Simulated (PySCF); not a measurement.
Gas-phase reaction: 2 BF3 + F2 + H2 + 2 HBO2 → 4 BF2OH

Method: PySCF energies plus ideal-gas RRHO corrections (1 bar). † marks an energy on the PBE0/def2-TZVP geometry and frequencies; other levels use their own. All species are closed-shell singlets. BF2OH: computed as isolated molecules; such fragments, hydroxides, amides, oligomers or adducts are transient or little studied in the gas.

LDA/def2-TZVP† gives ΔH°(298 K) = -1064 kJ.

### Question
What do PBE0/def2-QZVP†, PBE/def2-SVP, HF/def2-TZVP† give?

### Answer
PBE0/def2-QZVP†: -1025 kJ; PBE/def2-SVP: -974 kJ; HF/def2-TZVP†: -1084 kJ. For scale, ΔH°(298 K) is -1064 kJ at this level, -1010 kJ at ωB97M-V/def2-TZVP†, and runs from -1084 to -742 kJ over the 20 levels computed.
